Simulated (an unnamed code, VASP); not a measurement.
# InSbPt in two plane-wave programs, part 2 of 2

One calculation is typed for both programs; each brings its own data sets. How far apart do they land? The cell is generated by rule, not measured, and may not be a known phase. The cell is taken from a series of runs on this material, whose earlier steps may have relaxed, scaled, displaced or heated it; both programs get it as it stands.

VASP 6.6.1 and the unnamed code.

So far: Starting point; the unnamed code: zone-centre phonons, RPBE.

### Step 3. VASP: zone-centre phonons, RPBE

Level of this step: RPBE; plane waves and PAW (In_d, Sb, Pt); invented cell (VASP).

The same cell, functional, mesh and smearing now go to VASP, with its own data sets.

Lines of VASP's logs that name or quote its potential files are left out.

The input, INCAR:

```
SYSTEM = InSbPt
PREC = Accurate
ENCUT = 500
EDIFF = 1E-08
NELM = 120
ISMEAR = 1
SIGMA = 0.2
LREAL = .FALSE.
ALGO = Normal
GGA = RP
NBANDS = 20
LASPH = .TRUE.
LORBIT = 11
LWAVE = .FALSE.
LCHARG = .FALSE.
ISIF = 2
IBRION = 8
GGA_COMPAT = .FALSE.
KPAR = 2
```

The input, POSCAR:

```
InSbPt
1.0
    4.5803305639      0.0000000000      0.0000000000
   -2.2901652820      3.9666826261      0.0000000000
    0.0000000000      0.0000000000      4.1724005580
In Sb Pt
1 1 1
Direct
    0.0000000000      0.0000000000      0.0000000000
    0.6666666667      0.3333333333      0.5000000000
    0.3333333333      0.6666666667      0.5000000000
```

The input, KPOINTS:

```
Automatic mesh
0
Gamma
12 12 12
0 0 0
```

PAW data sets: In_d, Sb and Pt (PBE family, release 64).

Command:

```console
mpirun -np 2 vasp_std
```

Numbers of over 12 decimals in the logs are rounded to 6 here.

The program printed:

```text
[banner, memory and clock lines left out]
running    2 mpi-ranks, on    1 nodes
 distrk:  each k-point on    1 cores,    2 groups
 distr:  one band on    1 cores,    1 groups

 POSCAR found type information on POSCAR InSbPt
 POSCAR found :  3 types and       3 ions
|                                                                             |
|               ----> ADVICE to this user running VASP <----                  |
|                                                                             |
|     You enforced a specific xc type in the INCAR file but a different       |
|     [... a line on the potential file left out ...]
|     I HOPE YOU KNOW WHAT YOU ARE DOING!                                     |
|                                                                             |

 LDA part: xc-table for (Slater+PW92), standard interpolation
 POSCAR, INCAR and KPOINTS ok, starting setup
 FFT: planning ... GRIDC
 FFT: planning ... GRID_SOFT
 FFT: planning ... GRID
 WAVECAR not read
 entering main loop
       N       E                     dE             d eps       ncg     rms          rms(c)
DAV:   1     0.209946374954E+03    0.20995E+03   -0.12151E+04  5324   0.143E+03
DAV:   2     0.471257900083E+01   -0.20523E+03   -0.19600E+03  5672   0.355E+02
DAV:   3    -0.112912605023E+02   -0.16004E+02   -0.15537E+02  6408   0.101E+02
DAV:   4    -0.118045095457E+02   -0.51325E+00   -0.51133E+00  6152   0.177E+01
DAV:   5    -0.118287850118E+02   -0.24275E-01   -0.24273E-01  7484   0.404E+00    0.640E+00
DAV:   6    -0.116852324378E+02    0.14355E+00   -0.30546E-01  6152   0.499E+00    0.349E+00
DAV:   7    -0.116413622582E+02    0.43870E-01   -0.15513E-01  6344   0.274E+00    0.140E+00
DAV:   8    -0.116325148911E+02    0.88474E-02   -0.54958E-02  5768   0.156E+00    0.333E-01
DAV:   9    -0.116324671687E+02    0.47722E-04   -0.24196E-03  6476   0.605E-01    0.137E-01
DAV:  10    -0.116324890783E+02   -0.21910E-04   -0.25686E-04  5948   0.106E-01    0.278E-02
DAV:  11    -0.116324907996E+02   -0.17213E-05   -0.37479E-05  6484   0.529E-02    0.858E-03
DAV:  12    -0.116324925217E+02   -0.17220E-05   -0.28335E-06  5860   0.117E-02    0.323E-03
DAV:  13    -0.116324922546E+02    0.26702E-06   -0.28326E-07  6364   0.474E-03    0.109E-03
DAV:  14    -0.116324921769E+02    0.77779E-07   -0.29601E-08  5864   0.128E-03    0.409E-04
DAV:  15    -0.116324921409E+02    0.36006E-07   -0.33850E-09  3328   0.452E-04    0.117E-04
DAV:  16    -0.116324921430E+02   -0.21223E-08   -0.56695E-10  3084   0.233E-04
   1 F= -.11632492E+02 E0= -.11632085E+02  d E =-.122003E-02
 Linear response reoptimize wavefunctions to high precision
DAV:   1    -0.116324921448E+02   -0.18058E-08   -0.20442E-10  3240   0.136E-04
DAV:   2    -0.116324921448E+02   -0.24102E-10   -0.75477E-11  2984   0.847E-05
 Linear response DOF=           6
 Linear response progress:
  Degree of freedom:   1/  6
       N       E                     dE             d eps       ncg     rms          rms(c)
RMM:   1    -0.235421837322E+00   -0.23542E+00   -0.16847E-01 27690   0.396E+00
RMM:   2    -0.238010042279E+00   -0.25882E-02   -0.77763E-03 33297   0.687E-01    0.658E-02
RMM:   3    -0.237763153363E+00    0.24689E-03   -0.97232E-04 38337   0.206E-01    0.254E-02
RMM:   4    -0.237519761063E+00    0.24339E-03   -0.68459E-05 39818   0.720E-02    0.189E-02
RMM:   5    -0.237309514588E+00    0.21025E-03   -0.13135E-05 38338   0.285E-02    0.433E-03
RMM:   6    -0.237282157613E+00    0.27357E-04   -0.25150E-06 41249   0.116E-02    0.152E-03
RMM:   7    -0.237285932754E+00   -0.37751E-05   -0.52050E-07 40780   0.478E-03    0.465E-04
RMM:   8    -0.237289173940E+00   -0.32412E-05   -0.55844E-08 41354   0.219E-03    0.255E-04
RMM:   9    -0.237289414857E+00   -0.24092E-06    0.94590E-08 42274   0.100E-03    0.148E-04
RMM:  10    -0.237289303560E+00    0.11130E-06    0.87132E-08 42458   0.517E-04    0.724E-05
RMM:  11    -0.237289256121E+00    0.47438E-07    0.89714E-08 42522   0.280E-04    0.156E-05
RMM:  12    -0.237289299060E+00   -0.42938E-07    0.47506E-08 43713   0.160E-04    0.151E-05
RMM:  13    -0.237289304017E+00   -0.49575E-08    0.28561E-08 42704   0.975E-05    0.224E-05
 first order change of Fermi-energy  -0.12812E-04
 force on displaced ion       1 direction 1 :  -0.551   0.005   0.000
 Linear response progress:
  Degree of freedom:   2/  6
       N       E                     dE             d eps       ncg     rms          rms(c)
RMM:   1    -0.235009575925E+00   -0.23501E+00   -0.16205E-01 10295   0.396E+00
RMM:   2    -0.237462636406E+00   -0.24531E-02   -0.78362E-03 12392   0.676E-01    0.671E-02
RMM:   3    -0.237167858745E+00    0.29478E-03   -0.86473E-04 14109   0.195E-01    0.270E-02
RMM:   4    -0.236884049739E+00    0.28381E-03   -0.66161E-05 14586   0.673E-02    0.176E-02
RMM:   5    -0.236677704014E+00    0.20635E-03   -0.12837E-05 14290   0.270E-02    0.430E-03
RMM:   6    -0.236657285233E+00    0.20419E-04   -0.22471E-06 14901   0.109E-02    0.172E-03
RMM:   7    -0.236660484157E+00   -0.31989E-05   -0.50882E-07 14982   0.436E-03    0.674E-04
RMM:   8    -0.236663424132E+00   -0.29400E-05   -0.13437E-07 14958   0.205E-03    0.308E-04
RMM:   9    -0.236664985628E+00   -0.15615E-05   -0.20833E-07 15380   0.978E-04    0.131E-04
RMM:  10    -0.236665263446E+00   -0.27782E-06    0.28253E-08 15137   0.509E-04    0.390E-05
[...]
RMM:  13    -0.236665362513E+00   -0.98781E-08    0.19154E-08 15471   0.902E-05    0.423E-06
 first order change of Fermi-energy   0.33820E-03
 force on displaced ion       1 direction 3 :  -0.000   0.000  -1.536
 Linear response progress:
  Degree of freedom:   3/  6
       N       E                     dE             d eps       ncg     rms          rms(c)
RMM:   1    -0.285228646276E-01   -0.28523E-01    0.18230E-02 42785   0.105E+00
RMM:   2    -0.259745589365E-01    0.25483E-02   -0.14171E-03 34943   0.316E-01    0.106E-01
RMM:   3    -0.259766266439E-01   -0.20677E-05   -0.67882E-04 38846   0.150E-01    0.570E-02
RMM:   4    -0.259289308089E-01    0.47696E-04   -0.11622E-04 37892   0.626E-02    0.162E-02
RMM:   5    -0.259130941150E-01    0.15837E-04   -0.12438E-05 39149   0.238E-02    0.431E-03
RMM:   6    -0.259101761891E-01    0.29179E-05   -0.79752E-07 38389   0.625E-03    0.126E-03
RMM:   7    -0.259122165678E-01   -0.20404E-05   -0.15271E-07 40620   0.243E-03    0.449E-04
RMM:   8    -0.259126451403E-01   -0.42857E-06   -0.10172E-08 39551   0.917E-04    0.218E-04
RMM:   9    -0.259127604986E-01   -0.11536E-06   -0.16445E-08 41004   0.356E-04    0.891E-05
RMM:  10    -0.259126115070E-01    0.14899E-06    0.13847E-08 40414   0.136E-04    0.208E-05
RMM:  11    -0.259125850647E-01    0.26442E-07    0.26271E-10 43117   0.553E-05    0.131E-05
RMM:  12    -0.259125749350E-01    0.10130E-07    0.56811E-09 41047   0.261E-05    0.333E-06
RMM:  13    -0.259125783398E-01   -0.34048E-08    0.37259E-09 40383   0.150E-05    0.133E-06
 first order change of Fermi-energy  -0.32921E-04
 force on displaced ion       2 direction 1 :  -8.539   0.009   0.000
 Linear response progress:
  Degree of freedom:   4/  6
       N       E                     dE             d eps       ncg     rms          rms(c)
RMM:   1    -0.278476923393E-01   -0.27848E-01   -0.12365E-02 15097   0.101E+00
RMM:   2    -0.255895628609E-01    0.22581E-02   -0.92867E-04 12992   0.282E-01    0.330E-02
RMM:   3    -0.256442900308E-01   -0.54727E-04   -0.38000E-04 14230   0.108E-01    0.184E-02
RMM:   4    -0.255859458527E-01    0.58344E-04   -0.37151E-05 14070   0.366E-02    0.799E-03
RMM:   5    -0.255362089686E-01    0.49737E-04   -0.61560E-06 14434   0.158E-02    0.312E-03
RMM:   6    -0.255063489882E-01    0.29860E-04   -0.57344E-07 13580   0.465E-03    0.906E-04
RMM:   7    -0.255024018687E-01    0.39471E-05   -0.15297E-09 14773   0.180E-03    0.607E-04
RMM:   8    -0.255007981912E-01    0.16037E-05   -0.18368E-08 14090   0.756E-04    0.209E-04
RMM:   9    -0.255009616298E-01   -0.16344E-06   -0.10457E-08 15833   0.285E-04    0.116E-04
RMM:  10    -0.255008996570E-01    0.61973E-07    0.72630E-10 14132   0.126E-04    0.289E-05
RMM:  11    -0.255009693759E-01   -0.69719E-07    0.64592E-10 15499   0.560E-05    0.864E-06
RMM:  12    -0.255009568182E-01    0.12558E-07    0.16827E-09 15587   0.240E-05    0.166E-05
RMM:  13    -0.255009853385E-01   -0.28520E-07   -0.22057E-09 13241   0.191E-05    0.899E-06
RMM:  14    -0.255009849879E-01    0.35062E-09   -0.13862E-09 14259   0.127E-05    0.334E-06
 first order change of Fermi-energy  -0.35885E-03
 force on displaced ion       2 direction 3 :   0.000  -0.000  -1.688
 Linear response progress:
  Degree of freedom:   5/  6
       N       E                     dE             d eps       ncg     rms          rms(c)
RMM:   1    -0.264426763589E+00   -0.26443E+00   -0.26819E-01 35996   0.262E+00
RMM:   2    -0.260902193217E+00    0.35246E-02   -0.11999E-02 39789   0.693E-01    0.101E-01
RMM:   3    -0.261171376057E+00   -0.26918E-03   -0.11368E-03 36744   0.188E-01    0.619E-02
RMM:   4    -0.261474310021E+00   -0.30293E-03   -0.18049E-04 37884   0.815E-02    0.147E-02
RMM:   5    -0.261540214167E+00   -0.65904E-04   -0.15047E-05 40434   0.248E-02    0.428E-03
RMM:   6    -0.261513052144E+00    0.27162E-04   -0.16299E-06 38532   0.810E-03    0.152E-03
RMM:   7    -0.261506212277E+00    0.68399E-05   -0.31229E-07 39396   0.264E-03    0.608E-04
RMM:   8    -0.261501521695E+00    0.46906E-05    0.48821E-08 40674   0.101E-03    0.239E-04
RMM:   9    -0.261500088347E+00    0.14333E-05   -0.78386E-08 40859   0.378E-04    0.993E-05
RMM:  10    -0.261500063918E+00    0.24429E-07   -0.30540E-08 41260   0.167E-04    0.224E-05
RMM:  11    -0.261500302515E+00   -0.23860E-06   -0.52036E-08 42264   0.859E-05    0.133E-05
RMM:  12    -0.261500283728E+00    0.18787E-07    0.62195E-09 43059   0.518E-05    0.286E-06
RMM:  13    -0.261500311516E+00   -0.27788E-07   -0.22960E-08 41772   0.386E-05    0.195E-06
RMM:  14    -0.261500311809E+00   -0.29337E-09   -0.21386E-08 35764   0.337E-05    0.844E-07
 first order change of Fermi-energy   0.55597E-04
 force on displaced ion       3 direction 1 :  -6.941   0.001   0.000
 Linear response progress:
  Degree of freedom:   6/  6
       N       E                     dE             d eps       ncg     rms          rms(c)
RMM:   1    -0.264206176607E+00   -0.26421E+00   -0.26374E-01 13368   0.258E+00
RMM:   2    -0.263637915188E+00    0.56826E-03   -0.12252E-02 14227   0.688E-01    0.106E-01
RMM:   3    -0.263726185061E+00   -0.88270E-04   -0.84718E-04 13253   0.180E-01    0.613E-02
RMM:   4    -0.264218138263E+00   -0.49195E-03   -0.55054E-04 14336   0.125E-01    0.153E-02
RMM:   5    -0.264175032229E+00    0.43106E-04   -0.90600E-05 13180   0.497E-02    0.106E-02
RMM:   6    -0.264225860822E+00   -0.50829E-04   -0.14424E-05 14002   0.207E-02    0.289E-03
RMM:   7    -0.264202117326E+00    0.23743E-04   -0.17532E-06 15053   0.790E-03    0.211E-03
RMM:   8    -0.264181620267E+00    0.20497E-04   -0.26383E-07 13795   0.298E-03    0.975E-04
RMM:   9    -0.264163657127E+00    0.17963E-04   -0.14148E-07 13588   0.178E-03    0.283E-04
RMM:  10    -0.264165237991E+00   -0.15809E-05    0.11472E-07 14976   0.723E-04    0.191E-04
RMM:  11    -0.264168065307E+00   -0.28273E-05    0.11313E-07 14522   0.232E-04    0.673E-05
RMM:  12    -0.264168456290E+00   -0.39098E-06   -0.68383E-09 14031   0.174E-04    0.183E-05
RMM:  13    -0.264168222704E+00    0.23359E-06   -0.39352E-08 15339   0.793E-05    0.775E-06
RMM:  14    -0.264168130259E+00    0.92445E-07   -0.10050E-08 14585   0.407E-05    0.310E-06
RMM:  15    -0.264168152041E+00   -0.21782E-07   -0.11411E-08 14255   0.312E-05    0.412E-06
RMM:  16    -0.264168154629E+00   -0.25877E-08   -0.84666E-09 12373   0.270E-05    0.529E-06
 first order change of Fermi-energy   0.42954E-03
 force on displaced ion       3 direction 3 :  -0.000   0.000   1.009
 Linear response finished
```

OUTCAR, selected parts (step 3):

```text
ion  position               nearest neighbor table
   1  0.000  0.000  0.000-   2 3.37   3 3.37   2 3.37   3 3.37   2 3.37   2 3.37   3 3.37   3 3.37
                             2 3.37   2 3.37   3 3.37   3 3.37
   2  0.667  0.333  0.500-   3 2.64   3 2.64   3 2.64   1 3.37   1 3.37   1 3.37   1 3.37   1 3.37
                             1 3.37
   3  0.333  0.667  0.500-   2 2.64   2 2.64   2 2.64   1 3.37   1 3.37   1 3.37   1 3.37   1 3.37
                             1 3.37

  LATTYP: Found a hexagonal cell.
 ALAT       =     4.5803305639
 C/A-ratio  =     0.9109387412

 Subroutine GETGRP returns: Found 12 space group operations
 (whereof 12 operations were pure point group operations)

The static configuration has the point symmetry D_3h.

 Found    133 irreducible k-points:

   k-points           NKPTS =    133   k-points in BZ     NKDIM =    133   number of bands    NBANDS=     20

   dimension x,y,z NGX =    36 NGY =   36 NGZ =   30
   dimension x,y,z NGXF=    72 NGYF=   72 NGZF=   60

   ENCUT  =  500.0 eV  36.75 Ry    6.06 a.u.   8.35  8.35  7.61*2*pi/ulx,y,z

   NELECT =      28.0000    total number of electrons

 k-points in reciprocal lattice and weights: Automatic mesh
   0.00000000  0.00000000  0.00000000       0.001
   0.08333333 -0.00000000  0.00000000       0.003
   0.16666667 -0.00000000  0.00000000       0.003
   0.25000000 -0.00000000  0.00000000       0.003
   0.33333333 -0.00000000  0.00000000       0.003
   0.41666667 -0.00000000  0.00000000       0.003
   0.50000000 -0.00000000  0.00000000       0.002
   0.08333333  0.08333333  0.00000000       0.003
   0.16666667  0.08333333  0.00000000       0.007
[...]
0.33333333  0.25000000  0.50000000       0.007
   0.33333333  0.33333333  0.50000000       0.001

 average (electrostatic) potential at core
       1 -94.0047       2 -85.9021       3 -66.2793

  Total       -0.1214813     -0.1214813     -0.0317299      0.0000000      0.0000000      0.0000000
  in kB       -2.5674960     -2.5674960     -0.6706079      0.0000000      0.0000000      0.0000000
  external PRESSURE =      -1.9351999 kB  Pullay stress =       0.0000000 kB

  energy-cutoff  :      500.00
  volume of cell :       75.81
      direct lattice vectors                 reciprocal lattice vectors
     4.580330564  0.000000000  0.000000000     0.218324854  0.126049913  0.000000000
    -2.290165282  3.966682626  0.000000000     0.000000000  0.252099826  0.000000000
     0.000000000  0.000000000  4.172400558     0.000000000  0.000000000  0.239670182

 POSITION                                       TOTAL-FORCE (eV/Angst)
 -----------------------------------------------------------------------------------
      0.00000      0.00000      0.00000         0.000000      0.000000      0.000000
      2.29017      1.32223      2.08620        -0.000000     -0.000000      0.000000
     -0.00000      2.64446      2.08620         0.000000     -0.000000      0.000000
 -----------------------------------------------------------------------------------
    total drift:                               -0.000000      0.000000     -0.000000

 Eigenvectors and eigenvalues of the dynamical matrix
 ----------------------------------------------------

   1 f  =    5.068678 THz    31.847442 2PiTHz  169.072895 cm-1    20.962358 meV
             X         Y         Z           dx          dy          dz
      0.000000  0.000000  0.000000     0.044869   -0.082398   -0.000000
      2.290165  1.322228  2.086200    -0.389787    0.715812    0.000000
     -0.000000  2.644455  2.086200     0.273420   -0.502114    0.000000

   2 f  =    5.068678 THz    31.847442 2PiTHz  169.072895 cm-1    20.962358 meV
             X         Y         Z           dx          dy          dz
      0.000000  0.000000  0.000000     0.082398    0.044869   -0.000000
      2.290165  1.322228  2.086200    -0.715812   -0.389787    0.000000
     -0.000000  2.644455  2.086200     0.502114    0.273420    0.000000

   3 f  =    2.777597 THz    17.452154 2PiTHz   92.650651 cm-1    11.487212 meV
             X         Y         Z           dx          dy          dz
      0.000000  0.000000  0.000000     0.000000   -0.000000    0.703990
      2.290165  1.322228  2.086200    -0.000000    0.000000   -0.709939
     -0.000000  2.644455  2.086200    -0.000000    0.000000    0.019613

   4 f  =    1.148117 THz     7.213835 2PiTHz   38.297076 cm-1     4.748230 meV
             X         Y         Z           dx          dy          dz
      0.000000  0.000000  0.000000    -0.405430    0.744516    0.000000
      2.290165  1.322228  2.086200     0.112727   -0.207007   -0.000000
     -0.000000  2.644455  2.086200     0.227235   -0.417285    0.000000

   5 f  =    1.148117 THz     7.213835 2PiTHz   38.297076 cm-1     4.748230 meV
             X         Y         Z           dx          dy          dz
      0.000000  0.000000  0.000000     0.744516    0.405430   -0.000000
      2.290165  1.322228  2.086200    -0.207007   -0.112727   -0.000000
     -0.000000  2.644455  2.086200    -0.417285   -0.227235   -0.000000

   6 f  =    0.001520 THz     0.009550 2PiTHz    0.050702 cm-1     0.006286 meV
             X         Y         Z           dx          dy          dz
      0.000000  0.000000  0.000000     0.000000   -0.000000    0.515456
      2.290165  1.322228  2.086200     0.000000   -0.000000    0.529744
     -0.000000  2.644455  2.086200     0.000000   -0.000000    0.673555

   7 f/i=    0.008494 THz     0.053367 2PiTHz    0.283317 cm-1     0.035127 meV
             X         Y         Z           dx          dy          dz
      0.000000  0.000000  0.000000     0.471648   -0.223759   -0.000000
      2.290165  1.322228  2.086200     0.478180   -0.226858   -0.000000
     -0.000000  2.644455  2.086200     0.604293   -0.286688   -0.000000

   8 f/i=    0.008494 THz     0.053367 2PiTHz    0.283317 cm-1     0.035127 meV
             X         Y         Z           dx          dy          dz
      0.000000  0.000000  0.000000     0.223759    0.471648    0.000000
      2.290165  1.322228  2.086200     0.226858    0.478180    0.000000
     -0.000000  2.644455  2.086200     0.286688    0.604293    0.000000

   9 f/i=    1.523271 THz     9.570996 2PiTHz   50.810862 cm-1     6.299741 meV
             X         Y         Z           dx          dy          dz
      0.000000  0.000000  0.000000     0.000000   -0.000000   -0.488573
      2.290165  1.322228  2.086200     0.000000   -0.000000   -0.464067
     -0.000000  2.644455  2.086200     0.000000   -0.000000    0.738877

 ELASTIC MODULI CONTR FROM IONIC RELAXATION (kBar)
 Direction    XX          YY          ZZ          XY          YZ          ZX
 --------------------------------------------------------------------------------
 XX        -771.9268    771.9268     -0.0000      0.0000      0.0000     -0.0000
 YY         771.9268   -771.9268      0.0000      0.0000      0.0000      0.0000
 ZZ          -0.0000      0.0000     -0.0000      0.0000      0.0000     -0.0000
 XY           0.0000      0.0000      0.0000   -771.9268      0.0000      0.0000
 YZ           0.0000      0.0000      0.0000      0.0000      0.0000      0.0000
 ZX          -0.0000      0.0000     -0.0000      0.0000      0.0000     -0.0000
 --------------------------------------------------------------------------------
```

### Step 4. Comparison

Known differences besides the potentials themselves: the data sets hold 46 valence electrons in the unnamed code (on its default PAW (the set named soft_2) files) and 28 in VASP; the cutoff is 420 eV in the unnamed code and 500 eV in VASP; the unnamed code makes its cores anew for this functional, VASP keeps those of its PBE data sets. Total energies have different zeros and are not compared.

The two programs side by side:

```
                                              quantity  unnamed  VASP  difference
optical mode 1 (imaginary, printed as negative) (cm⁻¹)   -51.5  -50.8        -0.7
                            optical mode 2 to 3 (cm⁻¹)    39.3   38.3        +1.0
                                 optical mode 4 (cm⁻¹)    92.6   92.7     -0.03 %
                            optical mode 5 to 6 (cm⁻¹)   170.1  169.1     +0.60 %
```

Modes are paired by rising frequency, not by their patterns, so a pair may set unlike modes beside each other; they are those without the splitting of longitudinal modes.

### Step 5. Outcome

| Quantity | Value |
| --- | --- |
| r.m.s. difference of the optical zone-centre modes, each program's sorted by frequency (zone-centre phonons, RPBE) | 0.86 cm⁻¹ |
| difference in optical mode 5 to 6 (zone-centre phonons, RPBE) | +0.6 % |

**Reading.** The r.m.s. difference of the optical zone-centre modes, each program's sorted by frequency is 0.86 cm⁻¹ (zone-centre phonons, RPBE). The data sets hold unlike numbers of valence electrons (46 in the unnamed code and 28 in VASP), so part of the differences may come from the potentials. Among the rows given in per cent, the largest difference of the zone-centre phonons, RPBE pair is in optical mode 5 to 6, +0.6 %. How closely two codes agree says nothing of how well the functional describes the real material.

[Lines on the potential files, build, host, timing and source positions are cut from VASP's logs without a mark.]

[Logs are printed without paths, hosts, clocks, repeated set-up lines and the standing remarks that a program may print on its own settings, such as how far it seeks lower states.]

[Hosts, paths, dates, database ids (printed as entryN), source tags and the programs' standing remarks are cut or masked in the printed files.]

[VASP runs that did not converge can be left out without a line of their own.]
